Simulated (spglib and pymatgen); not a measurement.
Mn7BiO12 structure problem

The cell below is in an arbitrary setting: basis, origin, orientation and order of atoms are not standard.

```yaml
crystal:
  lattice:
    - [5.09559, -4.06329, 10.73422]
    - [5.48617, -0.56029, 5.21319]
    - [-4.31790, 8.05644, -5.56312]
  atoms:
    - { symbol: Bi, position: [0.26260, 0.55807, 0.44051] }
    - { symbol: Mn, position: [0.76260, 0.05807, 0.94051] }
    - { symbol: Mn, position: [0.26260, 0.55807, 0.94051] }
    - { symbol: Mn, position: [0.26260, 0.05807, 0.44051] }
    - { symbol: Mn, position: [0.76260, 0.05807, 0.44051] }
    - { symbol: Mn, position: [0.76260, 0.55807, 0.94051] }
    - { symbol: Mn, position: [0.76260, 0.55807, 0.44051] }
    - { symbol: Mn, position: [0.26260, 0.05807, 0.94051] }
    - { symbol: O, position: [0.61340, 0.89297, 0.61061] }
    - { symbol: O, position: [0.64660, 0.00777, 0.95811] }
    - { symbol: O, position: [0.26260, 0.42457, 0.13791] }
    - { symbol: O, position: [0.26260, 0.06227, 0.12601] }
    - { symbol: O, position: [0.91180, 0.22317, 0.27041] }
    - { symbol: O, position: [0.87860, 0.10837, 0.92291] }
    - { symbol: O, position: [0.87860, 0.77577, 0.57411] }
    - { symbol: O, position: [0.61340, 0.52157, 0.62121] }
    - { symbol: O, position: [0.26260, 0.69157, 0.74311] }
    - { symbol: O, position: [0.26260, 0.05387, 0.75501] }
    - { symbol: O, position: [0.91180, 0.59457, 0.25981] }
    - { symbol: O, position: [0.64660, 0.34037, 0.30691] }
```

Question: Reduce this cell to its standard setting and name the space group.

Answer: Monoclinic, point group 2/m, Pearson symbol mS40; the primitive cell holds 20 atoms. Sites, in one of the equivalent choices of origin:

Space group C2/m (No. 12); a = 10.700 Å, b = 7.558 Å, c = 7.589 Å, α = γ = 90.00°, β = 134.79°

| atom | site | symmetry | x | y | z |
|---|---|---|---|---|---|
| Mn | 2d | 2/m | 0.0000 | 0.5000 | 0.5000 |
| Mn | 2c | 2/m | 0.5000 | 0.5000 | 0.5000 |
| Mn | 2b | 2/m | 0.0000 | 0.5000 | 0.0000 |
| Mn | 4e | -1 | 0.2500 | 0.2500 | 0.0000 |
| Mn | 4f | -1 | 0.2500 | 0.2500 | 0.5000 |
| Bi | 2a | 2/m | 0.0000 | 0.0000 | 0.0000 |
| O | 8j | 1 | 0.0053 | 0.1754 | 0.3143 |
| O | 4i | m | 0.3026 | 0.0000 | 0.1335 |
| O | 4i | m | 0.3145 | 0.0000 | 0.4958 |
| O | 8j | 1 | 0.1744 | 0.3080 | 0.1663 |

Structure: Materials Project mp-1189861, relaxed with DFT. By spglib and pymatgen, symprec 0.01 Å.
